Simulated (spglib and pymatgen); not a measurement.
## NdTl$_{3}$: a form to analyse

NdTl₃ is taken in the cubic space group Pm-3m (No. 221), the Cu3Au type structure, Pearson symbol cP4. Cell: a = b = c = 4.7951 Å, α = β = γ = 90.00°. Nd on 1a has 12 Tl at 3.391 Å and 6 Nd at 4.795 Å. Tl on 3c has 8 Tl at 3.391 Å and 4 Nd at 3.391 Å (cuboctahedral). (Neighbours: up to the widest gap in distance over summed covalent radii, below 1.35, at either atom.)

Q: Compute the powder pattern for Cu Kα radiation (λ = 1.54184 Å).

A: Simulated powder pattern, Cu Kα, λ = 1.54184 Å (kinematic, ideal powder, no thermal factors, no anomalous dispersion; the 30 strongest lines at most, above 1 %, up to 2θ = 90°):

```csv
2θ (°),I/Imax (%),hkl
18.50,1.6,(100)
26.28,1.5,(110)
32.34,100,(111)
37.51,51,(200)
54.10,36,(220)
64.45,43,(311)
67.69,12,(222)
80.04,5.9,(400)
88.98,19,(331)
```

The structure is the DFT-relaxed one (GGA, GGA+U or r2SCAN) of Materials Project entry mp-569352. Analysis: spglib and pymatgen, 0.01 Å.
